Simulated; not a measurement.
# 1T-CdClI monolayer in a perpendicular field, part 2 of 2

Wanted: the out-of-plane response of the 1T-CdClI monolayer. A positive field points along +c.

Plane-wave DFT, PBE-D3(BJ), built-in PAW.

So far. Step 2 (Relaxation): The lattice constant a goes from 4.120 to 4.075 Å.

### Step 3. Atoms held, field 0

A sawtooth potential applies the field, turning back in the middle of the vacuum. With the dipole correction the typed value is the field outside the slab. The induced dipole is small, so the SCF threshold is tight.

The cell differs from the one that the last finished run ended in (c 35.629 → 21.162 Å).

File input.yaml:

```yaml
crystal:
  lattice:
    - [4.0749616321, 0.0, 0.0]
    - [-2.037480816, 3.5290202928, 0.0]
    - [0.0, 0.0, 21.1615560136]
  atoms:
    - { symbol: I, position: [0.6666666667, 0.3333333333, 0.4252995382] }
    - { symbol: Cd, position: [0.0, 0.0, 0.5105208431] }
    - { symbol: Cl, position: [0.3333333333, 0.6666666667, 0.5747004618] }
kpoints:
  mp_grid: { grid: [12, 12, 1] }
  band_path:
    path: [[0, 0, 0], [0.5, 0, 0], [0.33333333, 0.33333333, 0], [0, 0, 0]]
    npoints: 16
hamiltonian:
  xc: pbe
  dispersion: d3bj
scf:
  occupations: { method: fermi_dirac, width: 0.02585 }
  convergence: { dr2_threshold: 1.0e-10 }
efield:
  axis: 3
  dipole_correction: true
  ramp_position: 0.97
  ramp_width: 0.06
  amplitude: 0
output:
  dos: { projected: true, e_range: [-6, 5] }
  write_potential: true
  write_density: true
  volumetric_format: npy
  elf: true
```

Command:

```
$ dft run input.yaml --threads 2 --pin off --max-ram 3072MiB --backend cpu --events-out ev --progress --plain --runs-dir out
```

Numbers of over 12 decimals in the logs are rounded to 6 here.

What it wrote:

```text
[...]
Crystal: 3 atoms, lattice volume = 304.316 Å³
Basis set: ecut = 420 eV, 5891 PW (Γ)
Bands: 27, of which v1, the nominal top of the filled ones, is band 22 counted from 1 (21 counted from 0)
Symmetry: 6 space group operations
[...]
k-points: 19 of 144 (time reversal used)
[...]
SCF iter   1: F=—  HF=-16849.918515 eV  |F-HF|=—  |Δ(HF+E_count)|=         —  Δρ=6.10e-4  dr2=4.58e-3  ethr=1.77e-3  p=-0.051 e·Å  D=-3.03e-2 V/Å  ΔV_dip=0.64 eV  dr2_dipole=1.26e-3  V_vac-E_F(+/−)=5.44/4.80 eV  ⟨swp⟩=13.8  Hψ=3358  notcnv=0
efield: sawtooth ramp at fractional position 0.9700 (set: `efield.ramp_position`, or a place that a band, a saddle search or an elastic batch's reference lends), width 0.0600; the density the first Hamiltonian is built on has a dipole p = -0.051 e·Å; the dipole correction subtracts the counter field D = -3.03e-2 V/Å, which shifts the + side's vacuum level by +0.64 eV against the − side's; the planar-averaged density in the ramp window peaks in size at 7.8e-6 e/Å³
[...]
SCF iter   2: F=—  HF=-16849.919515 eV  |F-HF|=—  |Δ(HF+E_count)|=   1.00e-3  Δρ=4.63e-4  dr2=3.02e-3  ethr=1.04e-5  p=-0.032 e·Å  D=-1.92e-2 V/Å  ΔV_dip=0.41 eV  dr2_dipole=4.96e-4  V_vac-E_F(+/−)=5.28/4.87 eV  ⟨swp⟩=3.4  Hψ=1083  notcnv=0  defer=19
[...]
SCF iter  10: F=-16849.919227 eV  HF=-16849.919227 eV  |F-HF|=0.00e0  |Δ(HF+E_count)|=  9.82e-11  Δρ=4.97e-8  dr2=1.28e-11  ethr=1.00e-12  p=-0.038 e·Å  D=-2.23e-2 V/Å  ΔV_dip=0.47 eV  dr2_dipole=4.40e-13  V_vac-E_F(+/−)=5.28/4.80 eV  ⟨swp⟩=10.9  Hψ=1594  notcnv=0
SCF 1 converged in 10 iterations: F = -16849.919227 eV  dr2 = 1.28e-11
[...]
NSCF: frozen V_eff on 49 k-points
efield: sawtooth ramp at fractional position 0.9700 (kept from the solve that this one continues, or follows in the run), width 0.0600; the density the first Hamiltonian is built on has a dipole p = -0.038 e·Å; the dipole correction subtracts the counter field D = -2.23e-2 V/Å, which shifts the + side's vacuum level by +0.47 eV against the − side's; the planar-averaged density in the ramp window peaks in size at 4.4e-6 e/Å³
[...]
SCF converged after 10 iterations
Free energy (F): -16849.919227 eV
[...]
Internal energy: -16849.919227 eV  (E = F + TS)
E sigma→0 (E₀):  -16849.919227 eV
Fermi energy:    -1.411297 eV
Dipole field:    D = -0.022324 V/Å  (p = -0.037544 e·Å, saw-weighted, corrected)
Work function:   Φ+ = 5.2774 eV   Φ− = 4.8050 eV
Levels:          The Fermi level and band energies are counted from a zero that moves with the ramp; work functions are not
[...]
--- Band table (eV; the first three rows and the last of 19) ---
  k-point 0: bands = [... 18 lower, -4.5555, -4.2161, -2.6336, -2.6336, -0.2163, 2.0837, 3.0861, 3.5381, ... 1 higher]
  k-point 1: bands = [... 18 lower, -4.5908, -4.1830, -2.9369, -2.6832, -0.0355, 2.3579, 3.1150, 3.5794, ... 1 higher]
  k-point 2: bands = [... 18 lower, -4.6890, -4.1069, -3.5790, -2.8076, 0.3212, 2.6497, 3.1919, 3.7677, ... 1 higher]
  k-point 18: bands = [... 18 lower, -5.5050, -5.1878, -4.0840, -3.5422, 0.5613, 3.4227, 4.0514, 4.7315, ... 1 higher]
```

Elapsed: 7.2 s, on 2 threads of Intel Xeon 6975P-C (Granite Rapids), shared host; peak memory 0.63 GiB.

The column dr2 measures how far the density is from self-consistency, as an energy; F and HF (Harris–Foulkes) agree once it is small.

This step gave:

* dipole along the normal: -0.03754 e·Å
* gap along the path: 2.417 eV
* smallest direct gap along the path: 2.417 eV
* step between the vacuum levels: 0.4724 eV
* ionisation energy, upper face: 6.500 eV
* electron affinity, upper face: 4.082 eV
* ionisation energy, lower face: 6.027 eV
* gap, the smaller of path and mesh: 2.417 eV

Running mean over a fixed 2.8 Å (it still follows the layers) of the planar mean; the ramp of the sawtooth is left out. The electron's electrostatic potential energy less the Fermi level by z:

```tsv
z (Å)	electron's electrostatic potential energy less the Fermi level (eV)
2.94	4.80
3.38	4.80
3.82	4.80
4.11	4.80
4.56	4.80
5.00	4.80
5.44	4.79
5.88	4.77
6.17	4.71
6.61	4.45
7.05	3.68
7.49	2.64
7.94	1.60
8.38	0.423
8.67	-0.308
9.11	-1.46
9.55	-2.52
9.99	-2.98
10.43	-3.36
10.73	-3.64
11.17	-3.77
11.61	-3.22
12.05	-1.97
12.49	-0.458
12.79	0.494
13.23	1.96
13.67	3.52
14.11	4.71
14.55	5.15
14.99	5.25
15.28	5.27
15.72	5.27
16.17	5.28
16.61	5.28
17.05	5.28
17.34	5.28
17.78	5.28
18.22	5.28
```

The density of states has structure finer than the step of the table below, so its rows give means over 0.2 eV, whole bins alone (the curve runs from -6 to 3.18 eV). Peaks (eV: height): -5.45: 16.3, -4.98: 4.42, -4.13: 5.45, -3.46: 8.74, -2.44: 11.2, -2.14: 12.3, 1.94: 9.39.

Density of states against energy, zero at the Fermi level of the run, which the smearing sets inside the gap; means over each step:

energy (eV), density of states (states/eV a cell) and a bar:
```
     -5.8        0.0 
     -5.6        0.4 ##
     -5.4        5.9 ##############################
     -5.2        2.2 ###########
     -5.0        2.0 ##########
     -4.8        0.0 
     -4.6        1.6 ########
     -4.4        2.9 ##############
     -4.2        2.6 #############
     -4.0        3.1 ################
     -3.8        3.7 ##################
     -3.6        3.8 ###################
     -3.4        5.6 ############################
     -3.2        2.8 ##############
     -3.0        1.0 #####
     -2.8        1.7 #########
     -2.6        1.1 #####
     -2.4        6.0 ##############################
     -2.2        3.9 ####################
     -2.0        2.4 ############
     -1.8        2.8 ##############
     -1.6        1.7 ########
     -1.4        1.2 ######
     -1.2        0.4 ##
     -1.0        0.0 
     -0.8        0.0 
     -0.6        0.0 
     -0.4        0.0 
     -0.2        0.0 
      0.0        0.0 
      0.2        0.0 
      0.4        0.0 
      0.6        0.0 
      0.8        0.0 
      1.0        0.0 
      1.2        0.1 
      1.4        0.8 ####
      1.6        2.0 ##########
      1.8        3.6 ##################
      2.0        3.6 ##################
      2.2        0.0
```

Projected DOS per atom over height of the atomic layer and energy from the Fermi level. Layers: I Cd Cl from below.

Ten even steps from '_' (0.00 states/eV) to '@' (2.86 states/eV), each cell a mean:
```
______
______
..::__
::++..
______
______
______
______
______
______
..____
**____
@@__..
@@__--
::__::
--__@@
::__@@
::__**
--__--
....::
::--++
______
```
Columns: height of the atomic layer (Å) from 9 to 12.2 (not evenly spaced); rows upwards: energy from the Fermi level (eV) from -5.96 to 3.13.

Electronic bands along the path, in eV, zero at the Fermi level of the run, which the smearing sets inside the gap:

```tsv
point	band 19	band 20	band 21	band 22	band 23	band 24	band 25	band 26
Γ	-3.14	-2.80	-1.22	-1.22	1.20	3.50	4.50	4.95
halfway	-3.42	-2.90	-2.49	-1.54	1.91	3.91	4.95	5.53
M	-3.70	-3.46	-2.23	-1.78	1.38	3.98	5.42	5.69
halfway	-4.01	-3.49	-2.34	-2.16	1.75	4.70	5.39	5.86
K	-4.09	-3.78	-2.67	-2.13	1.97	4.83	5.46	6.14
halfway	-3.74	-2.94	-2.44	-1.87	2.04	4.40	4.85	5.78
Γ	-3.14	-2.80	-1.22	-1.22	1.20	3.50	4.50	4.95
```

Valence density in the ca plane at fractional y = 0.000, with atoms of Cd within 0.2 Å of it. It is the smooth field of the valence electrons, not physical close to the nuclei.

Ten steps, logarithmic in the rise over the least value, from '0' (0 e/Å³) to '9' (21 e/Å³), each cell a mean:
```
00000000000000000000013799731000000000000000
00000000000000000000012466420000000000000000
00000000000000000000111122210000000000000000
00000000000000000011111111111100000000000000
00000000000000000012211000011100000000000000
00000000000000000112211000011110000000000000
00000000000000000011111000011100000000000000
00000000000000000001111111111000000000000000
00000000000000000000011344310000000000000000
00000000000000000000012588631000000000000000
00000000000000000000013799841000000000000000
```
Columns run along c (16.0 Å, from fractional 0.09 to 0.85 of the cell), rows up along a (4.1 Å). Atoms in or near the plane, at fractional coordinates: Cd at (0.51, 0.00).

ELF in the ca plane at fractional y = 0.000, with atoms of Cd within 0.2 Å of it. It is the smooth field of the valence electrons, not physical close to the nuclei.

Values, 6 rows by 16 columns, each cell a mean:
```
0.00 0.00 0.00 0.00 0.03 0.10 0.22 0.58 0.22 0.03 0.00 0.00 0.00 0.00 0.00 0.00
0.00 0.00 0.00 0.04 0.30 0.54 0.30 0.18 0.20 0.26 0.06 0.00 0.00 0.00 0.00 0.00
0.00 0.00 0.01 0.13 0.60 0.73 0.57 0.11 0.54 0.60 0.18 0.01 0.00 0.00 0.00 0.00
0.00 0.00 0.00 0.11 0.55 0.73 0.52 0.11 0.46 0.54 0.15 0.01 0.00 0.00 0.00 0.00
0.00 0.00 0.00 0.02 0.19 0.39 0.23 0.27 0.16 0.15 0.03 0.00 0.00 0.00 0.00 0.00
0.00 0.00 0.00 0.00 0.01 0.06 0.24 0.68 0.26 0.03 0.00 0.00 0.00 0.00 0.00 0.00
```
Columns run along c (16.0 Å, from fractional 0.16 to 0.92 of the cell), rows up along a (4.1 Å). Atoms in or near the plane, at fractional coordinates: Cd at (0.51, 0.00).

Electrostatic potential energy in the ca plane at fractional y = 0.000, with atoms of Cd within 0.2 Å of it. With pseudopotentials it is smooth inside the atoms' cores, unlike the true potential.

Ten even steps from '0' (-23 eV) to '9' (4 eV), each cell a mean:
```
99999999999999999999873000027899999999999999
99999999999999999999985100158999999999999999
99999999999999999998887644578999999999999999
99999999999999999988788887888999999999999999
99999999999999999876678888888899999999999999
99999999999999999876678899988899999999999999
99999999999999999987778888888999999999999999
99999999999999999988888766788999999999999999
99999999999999999999887311368999999999999999
99999999999999999999984000037899999999999999
99999999999999999999872000016899999999999999
```
Columns run along c (16.0 Å, from fractional 0.09 to 0.85 of the cell; values clipped at the 3rd and 97th percentile), rows up along a (4.1 Å). Atoms in or near the plane, at fractional coordinates: Cd at (0.51, 0.00).

The gap is 2.42 eV, with the valence edge 6.50 eV and the conduction edge 4.08 eV under the upper vacuum level. Spin-orbit coupling, left out in this run, matters for the bands of elements this heavy.

### Step 4. Single point, field 0.1 V/Å

input.yaml: that of step 3 with these lines changed.

```diff
@@ -25,5 +25,4 @@
   ramp_width: 0.06
-  amplitude: 0
+  amplitude: 0.1
 output:
-  dos: { projected: true, e_range: [-6, 5] }
   write_potential: true
@@ -31,2 +30 @@
   volumetric_format: npy
-  elf: true
```

What it wrote:

```text
[...]
Crystal: 3 atoms, lattice volume = 304.316 Å³
Basis set: ecut = 420 eV, 5891 PW (Γ)
Bands: 27, of which v1, the nominal top of the filled ones, is band 22 counted from 1 (21 counted from 0)
Symmetry: 6 space group operations
[...]
k-points: 19 of 144 (time reversal used)
[...]
k-point 0: bands = [... 18 lower, -4.5491, -4.2308, -2.6726, -2.6726, -0.2314, 2.0476, 2.7941, 3.6530, ... 1 higher]
  k-point 1: bands = [... 18 lower, -4.5846, -4.1990, -2.9755, -2.7219, -0.0500, 2.3169, 2.8497, 3.7050, ... 1 higher]
  k-point 2: bands = [... 18 lower, -4.6836, -4.1243, -3.6168, -2.8456, 0.3066, 2.6069, 2.9970, 3.7340, ... 1 higher]
  k-point 18: bands = [... 18 lower, -5.5146, -5.2112, -4.1028, -3.5763, 0.5397, 3.3868, 4.0219, 4.7153, ... 1 higher]
[key lines of the parts left out:]
SCF converged after 11 iterations
Free energy (F): -16849.917341 eV
Fermi energy:    -1.438310 eV
Dipole field:    D = -0.000101 V/Å  (p = -0.000170 e·Å, saw-weighted, corrected)
```

It took 7.5 s on 2 threads; peak memory 0.58 GiB.

The dipole is -1.7e-4 e·Å, 0.0374 e·Å from its value without field, and the gap 2.441 eV.

### Step 5. Atoms held, field -0.1 V/Å

input.yaml: that of step 4 with these lines changed.

```diff
@@ -25,3 +25,3 @@
   ramp_width: 0.06
-  amplitude: 0.1
+  amplitude: -0.1
 output:
```

What it wrote:

```text
[...]
Crystal: 3 atoms, lattice volume = 304.316 Å³
Basis set: ecut = 420 eV, 5891 PW (Γ)
Bands: 27, of which v1, the nominal top of the filled ones, is band 22 counted from 1 (21 counted from 0)
Symmetry: 6 space group operations
[...]
k-points: 19 of 144 (time reversal used)
[...]
k-point 0: bands = [... 18 lower, -4.5629, -4.2018, -2.5954, -2.5954, -0.2032, 2.1139, 3.2564, 3.3469, ... 1 higher]
  k-point 1: bands = [... 18 lower, -4.5979, -4.1675, -2.8990, -2.6452, -0.0229, 2.3877, 3.3087, 3.3604, ... 1 higher]
  k-point 2: bands = [... 18 lower, -4.6954, -4.0900, -3.5418, -2.7704, 0.3341, 2.6687, 3.3511, 3.5775, ... 1 higher]
  k-point 18: bands = [... 18 lower, -5.4970, -5.1649, -4.0653, -3.5086, 0.5820, 3.4563, 4.0783, 4.7410, ... 1 higher]
[key lines of the parts left out:]
SCF converged after 11 iterations
Free energy (F): -16849.924849 eV
Fermi energy:    -1.385687 eV
Dipole field:    D = -0.044533 V/Å  (p = -0.074893 e·Å, saw-weighted, corrected)
```

The job ended after 7.4 s (2 threads; peak memory 0.57 GiB; 14 s of CPU time).

The dipole is -0.0749 e·Å, -0.0373 e·Å from its value without field, and the gap 2.392 eV.

### Step 6. Response, atoms held

This step: plane-wave DFT, PBE-D3(BJ), built-in PAW; response to a field along the normal, atoms held.

The dipoles give the slope, and the difference of two potentials shows where the field is screened.

This step gave:

* equivalent conductor thickness p/(ε₀AE): 4.701 Å
* distance between the outer atoms: 3.162 Å

Dipole of the cell against applied field:

```tsv
applied field (V/Å)	dipole of the cell (e·Å)
-0.1000	-0.0749
0.0000	-0.0375
0.1000	-1.7e-4
```

Local field over the applied field, running mean. From the potentials at -0.1 and 0.1 V/Å; running mean over 2.5 Å. Local field over applied field against z:

```tsv
z (Å)	local field over applied field
4.11	0.999
4.56	0.998
5.00	0.995
5.44	0.988
5.88	0.969
6.32	0.925
6.76	0.841
7.20	0.713
7.64	0.563
8.08	0.407
8.52	0.265
8.96	0.163
9.41	0.122
9.85	0.125
10.29	0.142
10.87	0.172
11.32	0.203
11.76	0.249
12.20	0.328
12.64	0.442
13.08	0.578
13.52	0.716
13.96	0.837
14.40	0.924
14.84	0.969
15.28	0.989
15.72	0.996
16.17	0.999
16.61	1.000
17.05	1.000
```

Electrons, planar mean, per unit field. The induced electron density by z:

```tsv
z (Å)	induced electron density (e/Å³ per V/Å)
4.11	2.1e-6
4.56	6.2e-6
5.00	1.8e-5
5.44	5.3e-5
5.88	1.4e-4
6.32	3.7e-4
6.76	8.8e-4
7.20	0.00189
7.64	0.00322
8.08	0.00322
8.52	0.00140
8.96	8.1e-4
9.41	-9.7e-5
9.85	-9.5e-4
10.29	-0.00109
10.87	1.5e-4
11.32	6.5e-4
11.76	-2.3e-4
12.20	-0.00114
12.64	-0.00231
13.08	-0.00324
13.52	-0.00206
13.96	-9.3e-4
14.40	-3.6e-4
14.84	-1.3e-4
15.28	-4.4e-5
15.72	-1.4e-5
16.17	-4.5e-6
16.61	-1.4e-6
17.05	-4.2e-7
```

The smaller of the gaps on the path and on the k-mesh, counted as 0 under 0.03 eV. Table of gap by applied field:

```tsv
applied field (V/Å)	gap (eV)
-0.1000	2.39
0.0000	2.42
0.1000	2.44
```

By hand: between -0.1 and 0.1 V/Å the dipole changes by 0.07472 e·Å, a slope of 0.3736 e·Å²/V. A perfect conductor of thickness t has p = ε₀AEt, so t = 180.95 × 0.3736 / 14.381 = 4.70 Å (e/ε₀ = 180.95 V·Å, A in Å²).

The induced dipole is that of a conductor 4.70 Å thick.

### Step 7. Summary of results

```json
{
  "gap without field": "2.42 eV",
  "ionisation energy, upper face": "6.50 eV",
  "electron affinity, upper face": "4.08 eV",
  "step between the vacuum levels": "0.472 eV",
  "equivalent conductor thickness, atoms held": "4.70 Å"
}
```

In words: The induced dipole equals that of a perfect conductor 4.70 Å thick, while the outer atoms lie 3.16 Å apart; an out-of-plane ε follows only once a thickness t is chosen, by 1 − 1/ε = 4.70 Å / t. The two faces differ: the vacuum level above lies 0.47 eV higher than the one below. The gap goes from 2.42 eV to 2.39 eV at -0.1 V/Å. Semilocal functionals give gaps that are too small, and excitons are not included. Spin-orbit coupling is left out, which matters for the bands of elements this heavy.

[Logs are printed without paths, hosts, clocks, repeated set-up lines and the standing remarks that a program may print on its own settings, such as how far it seeks lower states.]

[Hosts, paths, dates, database ids (printed as entryN), source tags and the programs' standing remarks are cut or masked in the printed files.]

[Maps of the electrostatic potential energy from the program leave out the sawtooth potential of an applied field or a dipole correction, so their vacuum need not be flat; planar profiles and work functions include it.]

[The density of states shown here was stored with 400 of the rows of the run's finer table, so its peaks can read low, often by over a quarter, or be missed, and its means over a window can be off by a tenth or more.]
